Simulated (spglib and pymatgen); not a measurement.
## CeCuSi: a form to analyse

CeCuSi: hexagonal, a = 4.1731 Å, b = 4.1731 Å, c = 8.1394 Å, α = 90.00°, β = 90.00°, γ = 120.00°.

Question: Give the spacings of the planes (3 0 -1) and (321) and the angle between them.

Answer: d(3 0 -1) = 1.192 Å, d(321) = 0.825 Å, angle between normals 27.3°; both lie in the zone [1 -3 3].

Question: Give the spacings of the planes (1 -2 3) and (-1 2 0) and the angle between them.

Answer: d(1 -2 3) = 1.654 Å, d(-1 2 0) = 2.087 Å, angle between normals 142.4°; both lie in the zone [-2 -1 0].

Question: Give the spacings of the planes (312) and (0 -1 2) and the angle between them.

Answer: d(312) = 0.973 Å, d(0 -1 2) = 2.702 Å, angle between normals 110.2°; both lie in the zone [4 -6 -3].

The structure is the DFT-relaxed one (GGA, GGA+U or r2SCAN) of Materials Project entry mp-22740. By spglib and pymatgen, symprec 0.01 Å.
